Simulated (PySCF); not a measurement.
Gas-phase reaction: 3 PH₃ + c-Si₃H₆ ⇌ 3 H₃SiPH₂

Energies from PySCF (xtb for GFN2), thermal terms from the rigid-rotor harmonic-oscillator model, ideal gas at 1 bar. † marks an energy on the PBE0/def2-TZVP geometry and frequencies; other levels use their own. MP2 and CCSD(T) freeze the core. 6-31G* has spherical d functions here. All species are closed-shell singlets. B3LYP is the form with VWN-RPA correlation. c-Si₃H₆: computed as isolated molecules; such fragments, hydroxides, amides, oligomers or adducts are transient or little studied in the gas. MP2 isn't extrapolated to the basis-set limit; its ΔH°(298 K) is -179.3 kJ in def2-SVP and -194.3 kJ in def2-TZVPP. CCSD(T) isn't extrapolated to the basis-set limit; its ΔH°(298 K) is -166.1 kJ in def2-SVP and -180.1 kJ in def2-TZVPP. The harmonic model lacks anharmonicity and excited electronic states, which grow with temperature; levels with a mode under 35 cm⁻¹ are left out. Internal rotation in H₃SiPH₂ is treated as a harmonic vibration of one conformer, which makes the entropy rough.

| level | ΔE electronic, kJ | ΔH°(298 K), kJ | ΔS°(298 K), J/K | ΔG°(600 K), kJ |
|---|---|---|---|---|
| B3LYP/6-31G* | -183 | -176 | -97 | -118 |
| CCSD(T)/def2-SVP† | -173 | -166 | -99 | -107 |
| GFN2-xTB | -356 | -351 | -97 | -294 |
| MP2/def2-TZVPP† | -201 | -194 | -99 | -135 |
| PBE/def2-TZVP† | -168 | -161 | -99 | -102 |
| PBE0/def2-SVP† | -174 | -167 | -99 | -108 |
ΔH° is lowest at GFN2-xTB and highest at PBE/def2-TZVP†. No reference value is set beside these.
